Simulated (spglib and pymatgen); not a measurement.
## KMgIn(MoO$_{4}$)$_{3}$ structure problem

```cif
data_In4K4Mg4Mo12O48
_chemical_formula_sum 'K4 Mg4 In4 Mo12 O48'
_space_group_name_H-M_alt 'C2'
_space_group_IT_number 5
_space_group_name_Hall 'C 2y'
_cell_length_a 16.76309
_cell_length_b 9.66487
_cell_length_c 9.99092
_cell_angle_alpha 90.000
_cell_angle_beta 123.900
_cell_angle_gamma 90.000
loop_
_atom_site_label
_atom_site_type_symbol
_atom_site_symmetry_multiplicity
_atom_site_Wyckoff_symbol
_atom_site_fract_x
_atom_site_fract_y
_atom_site_fract_z
_atom_site_occupancy
K1 K 4 c 0.24760 0.12810 0.24470 1
Mg1 Mg 4 c 0.10630 0.13790 0.81850 1
In1 In 4 c 0.10650 0.63890 0.31990 1
Mo1 Mo 2 a 0.00000 0.92870 0.00000 1
Mo2 Mo 4 c 0.35680 0.99360 0.00260 1
Mo3 Mo 2 b 0.50000 0.35910 0.50000 1
Mo4 Mo 4 c 0.14160 0.27780 0.50110 1
O1 O 4 c 0.42220 0.53470 0.02500 1
O2 O 4 c 0.42850 0.46210 0.32560 1
O3 O 4 c 0.24800 0.56940 0.02320 1
O4 O 4 c 0.24650 0.20430 0.51690 1
O5 O 4 c 0.07310 0.82330 0.17660 1
O6 O 4 c 0.14050 0.52360 0.17280 1
O7 O 4 c 0.41900 0.24820 0.51820 1
O8 O 4 c 0.14420 0.46430 0.48070 1
O9 O 4 c 0.45970 0.07050 0.17970 1
O10 O 4 c 0.14370 0.24490 0.67720 1
O11 O 4 c 0.03810 0.20450 0.33010 1
O12 O 4 c 0.35510 0.81150 0.02850 1
```

Treat the ions as point charges K +1, Mg +2, In +3, Mo +6, O -2: what are the Madelung potentials and the lattice sum per formula unit?

Ewald energy -922.60 eV per KMgIn(MoO4)3 (-89017 kJ/mol). Potentials: K (4c) -12.32 V, Mg (4c) -30.32 V, In (4c) -33.49 V, Mo (2a) -57.37 V, Mo (4c at 0.357, 0.994, 0.003) -57.44 V, Mo (2b) -57.61 V, Mo (4c at 0.142, 0.278, 0.501) -57.35 V, O (4c at 0.422, 0.535, 0.025) 24.89 V, O (4c at 0.429, 0.462, 0.326) 26.21 V, O (4c at 0.248, 0.569, 0.023) 24.62 V, O (4c at 0.246, 0.204, 0.517) 26.88 V, O (4c at 0.073, 0.823, 0.177) 28.59 V, O (4c at 0.141, 0.524, 0.173) 28.61 V, O (4c at 0.419, 0.248, 0.518) 26.52 V, O (4c at 0.144, 0.464, 0.481) 26.84 V, O (4c at 0.460, 0.071, 0.180) 28.40 V, O (4c at 0.144, 0.245, 0.677) 26.29 V, O (4c at 0.038, 0.204, 0.330) 26.42 V, O (4c at 0.355, 0.811, 0.028) 24.77 V (zero of potential: the cell average). This is the point-charge term alone, without repulsion, polarisation or covalency.

The structure is the DFT-relaxed one (GGA, GGA+U or r2SCAN) of Materials Project entry mp-698655. Analysis: spglib and pymatgen, 0.01 Å.
